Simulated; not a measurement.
A run for the program: R-PBE0/def2-TZVPPD on CH6AsBr (a complex), monomers drawn apart or pushed together. Files ending in .json are basis or fitting sets from the Basis Set Exchange.

Input for the program:
```yaml
crystal:
  periodic: [false, false, false]
  atoms:
    - {symbol: As, position_ang: [-0.16200513, 0.17629576, -0.31535778]}
    - {symbol: H, position_ang: [-1.20082346, -0.91808891, -0.51505773]}
    - {symbol: H, position_ang: [0.96449427, -0.83068732, -0.13223707]}
    - {symbol: H, position_ang: [0.09795560, 0.29750990, -1.81486621]}
    - {symbol: C, position_ang: [-1.01395476, 0.92680750, 4.02565024]}
    - {symbol: Br, position_ang: [-0.85364382, -1.01390630, 3.81479944]}
    - {symbol: H, position_ang: [-0.84883121, 1.36966130, 3.04948421]}
    - {symbol: H, position_ang: [-0.25944642, 1.24135455, 4.73799851]}
    - {symbol: H, position_ang: [-2.01300475, 1.13400060, 4.39258667]}
basis:
  gaussian:
    orbitals: def2-TZVPPD.json
hamiltonian:
  xc: {name: PBE0}
scf: {lower_state_search: off}
```

### Question
What total energy does the run end on?

### Answer
-4851.1208 hartree.

### Question
How many basis functions does it have, and what does it roughly cost on one machine?

### Answer
250 functions; around 6 core-seconds (rough).
